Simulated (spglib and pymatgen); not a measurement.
Space group P4/ncc, origin choice 1 (No. 130); a = b = 10.882 Å, c = 6.162 Å, α = β = γ = 90.00°

```
atom  site  symmetry       x       y       z
----  ----  --------  ------  ------  ------
Yb     16g         1  0.2913  0.0853  0.1345
Yb      4b      -4..  0.0000  0.0000  0.0000
Ir      8f       ..2  0.3461  0.3461  0.2500
Ir      4c       4..  0.0000  0.5000  0.1200
```

### Question
Decompose the zone-centre vibrations into irreducible representations and say which are IR or Raman active.

### Answer
Point group 4/mmm, 32 atoms in the primitive cell, 96 modes. Γ = 5A1g + 6A2g + 6B1g + 5B2g + 13Eg + 6A1u + 7A2u + 5B1u + 4B2u + 13Eu. Acoustic: A2u + Eu. IR active: 6A2u + 12Eu. Raman active: 5A1g + 6B1g + 5B2g + 13Eg. Silent: 6A2g + 6A1u + 5B1u + 4B2u. (Labels as in phonopy's character tables, standard setting.)

Coordinates from mp-1198012 of the Materials Project (computed, not measured). (spglib and pymatgen; tolerance 0.01 Å.)
